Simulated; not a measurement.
The cell below is in an arbitrary setting: basis, origin, orientation and order of atoms are not standard.

```yaml
crystal:
  lattice:
    - [3.95410, 1.88322, 2.08953]
    - [-2.93889, 0.63397, 1.93299]
    - [5.20039, -4.67215, -0.47482]
  atoms:
    - { symbol: Mg, position: [0.99755, 0.82486, 0.64589] }
    - { symbol: Mg, position: [0.49755, 0.82486, 0.14589] }
    - { symbol: S, position: [0.91422, 0.65819, 0.22922] }
    - { symbol: S, position: [0.41422, 0.65819, 0.72922] }
```

Question: Find the space group, the conventional cell and the occupied Wyckoff positions.

Answer: Hexagonal, point group -6m2, Pearson symbol hP2; the primitive cell holds 2 atoms. Sites, in one of the equivalent choices of origin:

Space group P-6m2 (No. 187); a = 3.5743 Å, b = 3.5743 Å, c = 3.2821 Å, α = 90.00°, β = 90.00°, γ = 120.00°

```
atom  site  symmetry       x       y       z
----  ----  --------  ------  ------  ------
Mg      1a      -6m2  0.0000  0.0000  0.0000
S       1f      -6m2  0.6667  0.3333  0.5000
```

Cell and atoms are relaxed ones (PBEsol, not spin-polarised, no dispersion term). These elements were put into this structure type; it need not be a real phase. Analysis: spglib and pymatgen, 0.01 Å.
